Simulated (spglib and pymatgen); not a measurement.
**Cs₂CO₃ in P2₁/c**

Space group P2₁/c (No. 14); a = 6.1663 Å, b = 10.3993 Å, c = 7.9888 Å, α = 90.00°, β = 97.02°, γ = 90.00°

| atom | site | symmetry | x | y | z |
|---|---|---|---|---|---|
| Cs | 4e | 1 | 0.2418 | 0.9166 | 0.1817 |
| Cs | 4e | 1 | 0.2615 | 0.2837 | 0.0227 |
| C | 4e | 1 | 0.7542 | 0.0803 | 0.2367 |
| O | 4e | 1 | 0.0766 | 0.6504 | 0.2846 |
| O | 4e | 1 | 0.5982 | 0.1262 | 0.3141 |
| O | 4e | 1 | 0.2585 | 0.4636 | 0.3226 |

Problem. Generate every atomic position in the conventional cell.

Solution. 24 atoms, in fractional coordinates:

| atom | x | y | z |
|---|---|---|---|
| Cs | 0.2418 | 0.5833 | 0.6817 |
| Cs | 0.2418 | 0.9167 | 0.1817 |
| Cs | 0.7582 | 0.0833 | 0.8183 |
| Cs | 0.7582 | 0.4167 | 0.3183 |
| Cs | 0.2615 | 0.2163 | 0.5227 |
| Cs | 0.2615 | 0.2837 | 0.0227 |
| Cs | 0.7385 | 0.7163 | 0.9773 |
| Cs | 0.7385 | 0.7837 | 0.4773 |
| C | 0.2458 | 0.5803 | 0.2633 |
| C | 0.2458 | 0.9197 | 0.7633 |
| C | 0.7542 | 0.0803 | 0.2367 |
| C | 0.7542 | 0.4197 | 0.7367 |
| O | 0.0766 | 0.6504 | 0.2846 |
| O | 0.0766 | 0.8496 | 0.7846 |
| O | 0.9234 | 0.1504 | 0.2154 |
| O | 0.9234 | 0.3496 | 0.7154 |
| O | 0.4018 | 0.6262 | 0.1859 |
| O | 0.4018 | 0.8738 | 0.6859 |
| O | 0.5982 | 0.1262 | 0.3141 |
| O | 0.5982 | 0.3738 | 0.8141 |
| O | 0.2585 | 0.0364 | 0.8226 |
| O | 0.2585 | 0.4636 | 0.3226 |
| O | 0.7415 | 0.5364 | 0.6774 |
| O | 0.7415 | 0.9636 | 0.1774 |

Structure: Materials Project mp-616458, relaxed with DFT. Analysis: spglib and pymatgen, 0.01 Å.
